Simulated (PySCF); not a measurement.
Gas-phase reaction: 3 SnCl4 + 3 SnF2 ⇌ 4 SnCl3 + 2 SnF3

Method: PySCF energies plus ideal-gas RRHO corrections (1 bar). † marks an energy on the PBE0/def2-TZVP geometry and frequencies; other levels use their own. MP2 freezes the core. Open shells (unrestricted): SnCl3 (multiplicity 2), SnF3 (multiplicity 2); the rest are closed-shell singlets. Sn: scalar-relativistic def2 core potential, no spin-orbit coupling. SnCl3, SnF3: computed as isolated molecules; such fragments, hydroxides, amides, oligomers or adducts are transient or little studied in the gas. MP2 isn't extrapolated to the basis-set limit.

PBE0/def2-QZVP† gives ΔH°(298 K) = 525 kJ.

Problem. What do PBE/def2-TZVP†, PBE0/def2-TZVP, MP2/def2-SVP† give?

Solution. PBE/def2-TZVP†: 501 kJ; PBE0/def2-TZVP: 525 kJ; MP2/def2-SVP†: 569 kJ. For scale, ΔH°(298 K) is 525 kJ at this level, 582 kJ at ωB97M-V/def2-TZVP†, and runs from 426 to 648 kJ over the 16 levels computed.
